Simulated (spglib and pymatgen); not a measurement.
```cif
data_O2STm2
_chemical_formula_sum 'Tm2 S1 O2'
_space_group_name_H-M_alt 'P-3m1'
_space_group_IT_number 164
_space_group_name_Hall '-P 3 2"'
_cell_length_a 3.71391
_cell_length_b 3.71391
_cell_length_c 6.49250
_cell_angle_alpha 90.000
_cell_angle_beta 90.000
_cell_angle_gamma 120.000
loop_
_atom_site_label
_atom_site_type_symbol
_atom_site_symmetry_multiplicity
_atom_site_Wyckoff_symbol
_atom_site_fract_x
_atom_site_fract_y
_atom_site_fract_z
_atom_site_occupancy
Tm1 Tm 2 d 0.33333 0.66667 0.28400 1
S1 S 1 a 0.00000 0.00000 0.00000 1
O1 O 2 d 0.66667 0.33333 0.37091 1
```

### Question
List the strongest reflections for Cu Kα radiation (λ = 1.54184 Å).

### Answer
Simulated powder pattern, Cu Kα, λ = 1.54184 Å (kinematic, ideal powder, no thermal factors, no anomalous dispersion; the 30 strongest lines at most, above 1 %, up to 2θ = 90°):

```tsv
2θ (°)	I/Imax (%)	hkl
13.64	5.3	(0001)
27.48	22	(0002)
27.74	20	(1 0 -1 0)
31.03	100	(0 1 -1 1)+(1 0 -1 1)
39.44	30	(1 0 -1 2)+(0 1 -1 2)
41.74	6.5	(0003)
49.06	30	(1 1 -2 0)
50.85	23	(0 1 -1 3)+(1 0 -1 3)
51.16	1.2	(1 1 -2 1)
56.71	2.1	(0004)
57.15	19	(1 1 -2 2)
57.29	2.8	(2 0 -2 0)
59.19	17	(2 0 -2 1)+(0 2 -2 1)
64.28	8.8	(1 0 -1 4)+(0 1 -1 4)
64.68	7.2	(0 2 -2 2)+(2 0 -2 2)
66.33	9.5	(1 1 -2 3)
72.84	1.2	(0005)
73.34	7.7	(2 0 -2 3)+(0 2 -2 3)
78.22	5.1	(1 1 -2 4)
78.71	2.1	(2 1 -3 0)
79.62	4.9	(0 1 -1 5)+(1 0 -1 5)
80.36	14	(1 2 -3 1)+(2 1 -3 1)
84.88	4.2	(0 2 -2 4)+(2 0 -2 4)
85.24	7.0	(2 1 -3 2)+(1 2 -3 2)
```

Structure: Materials Project mp-3556, relaxed with DFT. (spglib and pymatgen; tolerance 0.01 Å.)
